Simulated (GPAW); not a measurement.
## 1 ML Fe on Ag(001), 3 substrate layers: parallel, opposed and spinless runs

Aim: find out whether 1 ML Fe on Ag(001), 3 substrate layers carries moments, and which collinear order costs least.

Program: GPAW 26.7.0. Level of theory: PBE; plane waves with GPAW's PAW setups, scalar-relativistic. Results are calculated unless marked as measured.

This is a report of a sequence of runs, with most program output left out.

## (1) Set-up

The cell holds 4 atoms: 3 Ag and 1 Fe. Cell: a = 2.889 Å, b = 2.889 Å, c = 19.858 Å, α = 90.0°, β = 90.0°, γ = 90.0°. pseudomorphic film on the substrate's lattice, hard-sphere layer spacings, unrelaxed, 14 A of vacuum. Vacuum lies along c.

## (2) Start 1: ferro +

Parallel moments need no larger cell; this start tests for a ferromagnetic state only.

The input, order1.py:

```python
import json
import numpy as np
from ase import Atoms
from ase.parallel import paropen, parprint
from gpaw import GPAW

atoms = Atoms(['Ag', 'Ag', 'Ag', 'Fe'],
    cell=[[2.888885, 0.0, 0.0],
         [0.0, 2.888885, 0.0],
         [0.0, 0.0, 19.857838]],
    scaled_positions=[[0.0, 0.0, 0.352506],
         [0.5, 0.5, 0.455374],
         [0.0, 0.0, 0.558243],
         [0.5, 0.5, 0.647494]],
    pbc=True,
    magmoms=[0.0, 0.0, 0.0, 2.8])
atoms.calc = GPAW(mode={'name': 'pw', 'ecut': 500},
    xc='PBE',
    kpts={'size': (12, 12, 1), 'gamma': True},
    occupations={'name': 'fermi-dirac', 'width': 0.05},
    convergence={'density': 1e-05, 'energy': 1e-05},
    maxiter=250,
    symmetry={'tolerance': 1e-4},
    txt='order1.txt')
e = atoms.get_potential_energy(force_consistent=True)
res = {'free_energy': e, 'energy_sigma0': atoms.get_potential_energy(), 'fermi_energy': atoms.calc.get_fermi_level()}
res['moments'] = atoms.get_magnetic_moments().tolist()
res['total'] = atoms.get_magnetic_moment()
parprint('site moments (muB):', np.round(res['moments'], 3))
parprint(f"total moment: {res['total']:.3f} muB")
parprint(f'free energy: {e:.6f} eV')
atoms.calc.write('order1.gpw')
with paropen('results.json', 'w') as f:
    json.dump(res, f)
```

Run with:

```
> OMP_NUM_THREADS=1 mpirun -n 4 gpaw python order1.py > order1.log
```

Run time: 68 s. Hardware: 4 MPI ranks of Arm Neoverse V1, shared host; peak memory 1 GiB.

Spin moment in the augmentation sphere by atom:

```tsv
atom	spin moment in the augmentation sphere (μB)
Ag1	0.00
Ag2	-0.01
Ag3	0.01
Fe4	2.96
```

Numbers from this step:

* magnetization: 3.017 μB
* final state: ferromagnetic

After 20 cycles the largest moment stands at 2.96 μB.

## (3) Run 2 (antiferro q=(1/2,1/2,0) +-)

Another pattern of signs weighs the neighbour shells otherwise.

The cell is doubled to 8 atoms to hold this order. Its mesh is chosen so that both cells sample the same points.

The input, order2.py:

```python
import json
import numpy as np
from ase import Atoms
from ase.parallel import paropen, parprint
from gpaw import GPAW

atoms = Atoms(['Ag', 'Ag', 'Ag', 'Ag', 'Ag', 'Ag', 'Fe', 'Fe'],
    cell=[[5.77777, 0.0, 0.0],
         [2.888885, 2.888885, 0.0],
         [0.0, 0.0, 19.857838]],
    scaled_positions=[[0.0, 0.0, 0.352506],
         [0.5, 0.0, 0.352506],
         [0.0, 0.5, 0.455374],
         [0.5, 0.5, 0.455374],
         [0.0, 0.0, 0.558243],
         [0.5, 0.0, 0.558243],
         [0.0, 0.5, 0.647494],
         [0.5, 0.5, 0.647494]],
    pbc=True,
    magmoms=[0.0, 0.0, 0.0, 0.0, 0.0, 0.0, 2.8, -2.8])
atoms.calc = GPAW(mode={'name': 'pw', 'ecut': 500},
    xc='PBE',
    kpts={'size': (6, 12, 1), 'gamma': True},
    occupations={'name': 'fermi-dirac', 'width': 0.05},
    convergence={'density': 1e-05, 'energy': 1e-05},
    maxiter=250,
    symmetry={'tolerance': 1e-4},
    txt='order2.txt')
e = atoms.get_potential_energy(force_consistent=True)
res = {'free_energy': e, 'energy_sigma0': atoms.get_potential_energy(), 'fermi_energy': atoms.calc.get_fermi_level()}
res['moments'] = atoms.get_magnetic_moments().tolist()
res['total'] = atoms.get_magnetic_moment()
parprint('site moments (muB):', np.round(res['moments'], 3))
parprint(f"total moment: {res['total']:.3f} muB")
parprint(f'free energy: {e:.6f} eV')
atoms.calc.write('order2.gpw')
with paropen('results.json', 'w') as f:
    json.dump(res, f)
```

Run with:

```
> OMP_NUM_THREADS=1 mpirun -n 4 gpaw python order2.py > order2.log
```

Elapsed: 10 min, on 4 MPI ranks; peak memory 2.3 GiB.

Spin moment in the augmentation sphere by atom:

```tsv
atom	spin moment in the augmentation sphere (μB)
Ag1	0.00
Ag2	0.00
Ag3	0.00
Ag4	0.00
Ag5	0.00
Ag6	0.00
Fe7	2.95
Fe8	-2.95
```

Read from the output:

```
magnetization : 0 μB
final state   : antiferromagnetic
```

It lies 202 meV a seeded atom over the first start, and its largest moment is 2.95 μB against 2.96 μB.

## (4) Order 3, typed as antiferro q=(0,1/2,0) +-

The cell is doubled to 8 atoms to hold this order. Its mesh is chosen so that both cells sample the same points.

The input, order3.py:

```python
import json
import numpy as np
from ase import Atoms
from ase.parallel import paropen, parprint
from gpaw import GPAW

atoms = Atoms(['Ag', 'Ag', 'Ag', 'Ag', 'Ag', 'Ag', 'Fe', 'Fe'],
    cell=[[2.888885, 0.0, 0.0],
         [0.0, 5.77777, 0.0],
         [0.0, 0.0, 19.857838]],
    scaled_positions=[[0.0, 0.0, 0.352506],
         [0.0, 0.5, 0.352506],
         [0.5, 0.25, 0.455374],
         [0.5, 0.75, 0.455374],
         [0.0, 0.0, 0.558243],
         [0.0, 0.5, 0.558243],
         [0.5, 0.25, 0.647494],
         [0.5, 0.75, 0.647494]],
    pbc=True,
    magmoms=[0.0, 0.0, 0.0, 0.0, 0.0, 0.0, 2.8, -2.8])
atoms.calc = GPAW(mode={'name': 'pw', 'ecut': 500},
    xc='PBE',
    kpts={'size': (12, 6, 1), 'gamma': True},
    occupations={'name': 'fermi-dirac', 'width': 0.05},
    convergence={'density': 1e-05, 'energy': 1e-05},
    maxiter=250,
    symmetry={'tolerance': 1e-4},
    txt='order3.txt')
e = atoms.get_potential_energy(force_consistent=True)
res = {'free_energy': e, 'energy_sigma0': atoms.get_potential_energy(), 'fermi_energy': atoms.calc.get_fermi_level()}
res['moments'] = atoms.get_magnetic_moments().tolist()
res['total'] = atoms.get_magnetic_moment()
parprint('site moments (muB):', np.round(res['moments'], 3))
parprint(f"total moment: {res['total']:.3f} muB")
parprint(f'free energy: {e:.6f} eV')
atoms.calc.write('order3.gpw')
with paropen('results.json', 'w') as f:
    json.dump(res, f)
```

Run with:

```
> OMP_NUM_THREADS=1 mpirun -n 4 gpaw python order3.py > order3.log
```

Elapsed: 8.8 min, on 4 MPI ranks; peak memory 1.8 GiB.

Spin moment in the augmentation sphere by atom:

```tsv
atom	spin moment in the augmentation sphere (μB)
Ag1	0.00
Ag2	0.00
Ag3	0.00
Ag4	0.00
Ag5	0.00
Ag6	0.00
Fe7	2.94
Fe8	-2.94
```

This step gave:

* magnetization: 0 μB
* final state: antiferromagnetic

It lies 140 meV a seeded atom over the first start, and its largest moment is 2.94 μB against 2.96 μB.

## (5) Run 4 (no spin polarisation)

A run without seeds gives the energy of the state without moments.

The input, nospin.py:

```python
import json
import numpy as np
from ase import Atoms
from ase.parallel import paropen, parprint
from gpaw import GPAW

atoms = Atoms(['Ag', 'Ag', 'Ag', 'Fe'],
    cell=[[2.888885, 0.0, 0.0],
         [0.0, 2.888885, 0.0],
         [0.0, 0.0, 19.857838]],
    scaled_positions=[[0.0, 0.0, 0.352506],
         [0.5, 0.5, 0.455374],
         [0.0, 0.0, 0.558243],
         [0.5, 0.5, 0.647494]],
    pbc=True)
atoms.calc = GPAW(mode={'name': 'pw', 'ecut': 500},
    xc='PBE',
    kpts={'size': (12, 12, 1), 'gamma': True},
    occupations={'name': 'fermi-dirac', 'width': 0.05},
    convergence={'density': 1e-05, 'energy': 1e-05},
    maxiter=250,
    symmetry={'tolerance': 1e-4},
    txt='nospin.txt')
e = atoms.get_potential_energy(force_consistent=True)
res = {'free_energy': e, 'energy_sigma0': atoms.get_potential_energy(), 'fermi_energy': atoms.calc.get_fermi_level()}
parprint(f'free energy: {e:.6f} eV')
atoms.calc.write('nospin.gpw')
with paropen('results.json', 'w') as f:
    json.dump(res, f)
```

Run with:

```
> OMP_NUM_THREADS=1 mpirun -n 4 gpaw python nospin.py > nospin.log
```

Elapsed: 30 s, on 4 MPI ranks; peak memory 0.86 GiB.

This step gave:

```yaml
final_state: non-magnetic (no spin polarisation)
```

It lies 1255 meV a seeded atom over the first start.

## (6) Ranking

These are free energies at a smearing of 0.05 eV, so its entropy term is in the differences. They are divided by the number of seeded atoms, so that cells of unlike size compare. Wavevectors q in the names are fractions of the reciprocal vectors of the first run's cell.

Orders:

```tsv
start	final state	typed order kept	energy over the lowest (meV a seeded atom)	largest site moment (μB)	net moment (μB a primitive cell)	mesh matched	CPU time (s)
ferro +	ferromagnetic	yes	0	2.958	3.017	yes	272.4
antiferro q=(1/2,1/2,0) +-	antiferromagnetic	yes	202.3	2.952	0	yes	2426
antiferro q=(0,1/2,0) +-	antiferromagnetic	yes	139.6	2.938	0	yes	2103
no spin polarisation	non-magnetic	-	1255	0	0	yes	120.7
```

## (7) What came out

| Item | Value |
| --- | --- |
| lowest state found | ferromagnetic (typed ferro +) |
| largest site moment | 2.96 μB |
| next state | antiferromagnetic, 140 meV a seeded atom higher |
| energy gained by spin polarisation | 1255 meV a seeded atom |

What this shows: The lowest state found is ferromagnetic, reached from the start ferro +, with moments up to 2.96 μB. The next state costs 140 meV a seeded atom. Only 4 starts are shown; other collinear patterns, canted and longer-period orders are not.

[Logs and program files are shortened in this print: banners, set-up blocks, solver, clock and traceback lines can be left out without a mark of their own.]

[Logs are printed without paths, hosts, clocks, repeated set-up lines and the standing remarks that a program may print on its own settings, such as how far it seeks lower states.]

[Hosts, paths, dates, database ids (printed as entryN), source tags and the programs' standing remarks are cut or masked in the printed files.]

[Where a cell is said to come from a database of computed structures, the database is the Materials Project.]
